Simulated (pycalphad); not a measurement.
# Effect of Ta content in Ti-Ta

Computed with pycalphad from the COST 507 light-alloy database (1999), at 1 atm. The database dates from 1999; later assessments differ in places, in temperatures and in the compounds included. Amounts are mole fractions of atoms. Diffusion is slow at the low end, where real alloys seldom reach equilibrium.

### Question
One of these alloys has its liquidus at 2169 K, its solidus at 2088 K, and holds HCP_A3 0.54, BCC_A2 0.46 at 900 K. Which?
A. Ti-19.55Ta (at.%)
B. Ti-9.78Ta (at.%)
C. Ti-29.33Ta (at.%)
D. Ti-39.1Ta (at.%)

### Answer
A, Ti-19.55Ta (at.%). The others: Ti-9.78Ta (at.%), liquidus 2060, solidus 2017; Ti-29.33Ta (at.%), liquidus 2276, solidus 2159; Ti-39.1Ta (at.%), liquidus 2389, solidus 2235

BCC_A2 is bcc; HCP_A3 is hcp.
